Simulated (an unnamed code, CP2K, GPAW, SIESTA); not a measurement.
Code comparison for ScAu2 (P1, 3 atoms in the cell)

Self-consistent single point, at a second geometry (lattice scaled by 0.98). First geometry:

```
ScAu2
1.0
   -1.77209     1.77209     4.38851
    1.77209    -1.77209     4.38851
    1.77209     1.77209    -4.38851
Sc Au
1 2
Cartesian
  0.01243   0.00708   0.00728
  0.00484  -0.00804   5.79149
 -0.01727   0.00096   2.97824
```

Shared settings, as the unnamed code writes them: kpoints.mp_grid.grid = 6 6 7; scf.occupations.method = fermi_dirac; scf.occupations.width = 0.1 eV. Potentials and cutoffs stand in the table.

```csv
code,model,ΔF from the first geometry (meV/atom),pressure (GPa),largest force (eV/Å),cutoff
GPAW,"LDA (Perdew-Wang 92), GPAW PAW datasets LDA (gpaw-data 1.0.1)",-17.7,1.73,0.490,850 eV
unnamed code,"LDA (PW92), PAW files made with PBE",-25.0,0.59,0.484,default
SIESTA,"LDA PW92, numerical atomic orbitals DZP, PseudoDojo LDA standard norm-conserving potentials (rewritten from UPF to PSML)",-51.3,-3.14,0.621,grid 400 Ry
CP2K,"LDA (Pade form), GPW, DZVP-MOLOPT-SR-GTH basis, GTH-PADE potentials (GTH_POTENTIALS)",-3.9,4.13,0.534,grid 600 Ry
```

Size of the force on each atom (eV/Å): Sizes of forces hide their directions.

```json
[
 {"code": "GPAW", "Sc1": "0.161", "Au2": "0.490", "Au3": "0.428"},
 {"code": "unnamed code", "Sc1": "0.157", "Au2": "0.484", "Au3": "0.423"},
 {"code": "SIESTA", "Sc1": "0.159", "Au2": "0.621", "Au3": "0.557"},
 {"code": "CP2K", "Sc1": "0.169", "Au2": "0.534", "Au3": "0.468"}
]
```

On the unnamed code's run: spin-orbit coupling is off.

The spread over the programs that give each value: ΔF from the first geometry within 47.4 meV/atom; pressure within 7.27 GPa; largest force within 0.137 eV/Å.

SIESTA and CP2K use small atom-centred bases, whose incompleteness enters pressures, forces and empty levels differently from a plane-wave cutoff. The unnamed code's pressure is given at a fixed set of plane waves, as the other plane-wave codes print theirs; with its correction for the finite basis it is 0.62 GPa. In the pressure, SIESTA (by 4.30) and CP2K (by 2.97) lie more than 1 GPa from the median of the plane-wave programs. In the force vectors, SIESTA (by 0.135) lies more than 0.08 eV/Å from the median of the plane-wave programs.

The starting cell comes from a database of computed structures (which also holds hypothetical and non-ambient phases and stackings), without a prior relaxation at this level. Its atoms were displaced at random from the sites of space group no. 139. For this run, on top of that: lattice scaled by 0.98.

Keys are those of the unnamed code.
